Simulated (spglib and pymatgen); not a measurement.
CeIn₇Pt₂: tetragonal, a = 4.6738 Å, b = 4.6738 Å, c = 21.6618 Å, α = 90.00°, β = 90.00°, γ = 90.00°.

Q: Compute d for (120) and (2 -1 3) and their interplanar angle.

A: d(120) = 2.090 Å, d(2 -1 3) = 2.008 Å, angle between normals 90.0°; both lie in the zone [6 -3 -5].

Q: Compute d for (3 2 -2) and (1 1 -2) and their interplanar angle.

A: d(3 2 -2) = 1.287 Å, d(1 1 -2) = 3.161 Å, angle between normals 15.0°; both lie in the zone [-2 4 1].

Q: Compute d for (-1 2 3) and (1 -1 1) and their interplanar angle.

A: d(-1 2 3) = 2.008 Å, d(1 -1 1) = 3.267 Å, angle between normals 149.2°; both lie in the zone [5 4 -1].

Structure: Materials Project mp-1078439, relaxed with DFT. Worked out with spglib and pymatgen to 0.01 Å.
